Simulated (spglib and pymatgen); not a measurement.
## LaGaO₃ in Pm-3m

Space group Pm-3m (No. 221); a = b = c = 3.9135 Å, α = β = γ = 90.00°

| atom | site | symmetry | x | y | z |
|---|---|---|---|---|---|
| La | 1b | m-3m | 0.5000 | 0.5000 | 0.5000 |
| Ga | 1a | m-3m | 0.0000 | 0.0000 | 0.0000 |
| O | 3d | 4/mm.m | 0.0000 | 0.0000 | 0.5000 |

**Question.** Describe the stacking of atomic layers parallel to (111) and the surface mesh of an ideal cut.

**Answer.** Surface mesh 5.534 Å × 5.534 Å, angle 120.0°, area 26.53 Å². The stacking repeats (up to a lateral shift) every 2.259 Å. Layers (atoms within 0.1 Å grouped), per mesh:

```csv
layer,height (Å),atoms,formal charge,gap to next (Å)
1,0.00,O3 La,-3,1.13
2,1.13,Ga,+3,1.13
```

With formal charges La +3, Ga +3, O -2: every repeat unit of whole layers carries a dipole, Tasker type III (polar); the ideal cut needs charge compensation.

Structure: Materials Project mp-1097026, relaxed with DFT. By spglib and pymatgen, symprec 0.01 Å.
